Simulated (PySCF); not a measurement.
AlF, neutral, multiplicity 1. Atoms are numbered in the order given.

```xyz
2

Al     0.0000     0.0000    -0.6813
F      0.0000     0.0000     0.9840
```
Charge 0, spin multiplicity 1.

Coordinates come from a PBE0-D3(BJ)/def2-TZVPD optimisation.

These are TDA-CAM-B3LYP/def2-TZVPD run with PySCF values and carry that method's errors.

Vertical excitations; the highest root listed may be one member of a degenerate set.  State labels are in the subgroup C2v.

Computed excitation energies, oscillator strengths and character:
```json
[
 {"state": "S1", "symmetry": "B2", "energy (eV)": "5.73", "λ (nm)": "216", "f": "0.564", "main pairs": "HOMO→LUMO+1 (degenerate set)"},
 {"state": "S2", "symmetry": "B1", "energy (eV)": "5.73", "λ (nm)": "216", "f": "0.564", "main pairs": "HOMO→LUMO (degenerate set)"},
 {"state": "S3", "symmetry": "A1", "energy (eV)": "6.79", "λ (nm)": "183", "f": "0.534", "main pairs": "HOMO→LUMO+2 71 %, HOMO→LUMO+3 27 %"},
 {"state": "S4", "symmetry": "A1", "energy (eV)": "7.24", "λ (nm)": "171", "f": "0.015", "main pairs": "HOMO→LUMO+3 72 %, HOMO→LUMO+2 27 %"},
 {"state": "S5", "symmetry": "A1", "energy (eV)": "8.00", "λ (nm)": "155", "f": "0.000", "main pairs": "HOMO→LUMO+5 (degenerate set)"},
 {"state": "S6", "symmetry": "A2", "energy (eV)": "8.00", "λ (nm)": "155", "f": "0.000", "main pairs": "HOMO→LUMO+4 (degenerate set)"},
 {"state": "S7", "symmetry": "B2", "energy (eV)": "8.38", "λ (nm)": "148", "f": "0.009", "main pairs": "HOMO→LUMO+7 (degenerate set)"},
 {"state": "S8", "symmetry": "B1", "energy (eV)": "8.38", "λ (nm)": "148", "f": "0.009", "main pairs": "HOMO→LUMO+6 (degenerate set)"},
 {"state": "S9", "symmetry": "A1", "energy (eV)": "8.70", "λ (nm)": "143", "f": "0.008", "main pairs": "HOMO→LUMO+8 97 %"},
 {"state": "S10", "symmetry": "A2", "energy (eV)": "8.75", "λ (nm)": "142", "f": "0.000", "main pairs": "HOMO−2→LUMO+1 48 %, HOMO−1→LUMO 48 %"},
 {"state": "T1", "symmetry": "B2", "energy (eV)": "3.27", "λ (nm)": "380", "f": "0", "main pairs": "HOMO→LUMO+1 (degenerate set)"},
 {"state": "T2", "symmetry": "B1", "energy (eV)": "3.27", "λ (nm)": "380", "f": "0", "main pairs": "HOMO→LUMO (degenerate set)"},
 {"state": "T3", "symmetry": "A1", "energy (eV)": "5.41", "λ (nm)": "229", "f": "0", "main pairs": "HOMO→LUMO+2 74 %, HOMO→LUMO+3 16 %"},
 {"state": "T4", "symmetry": "A1", "energy (eV)": "6.76", "λ (nm)": "183", "f": "0", "main pairs": "HOMO→LUMO+3 81 %, HOMO→LUMO+2 17 %"}
]
```
Triplets are in the Tamm–Dancoff approximation.
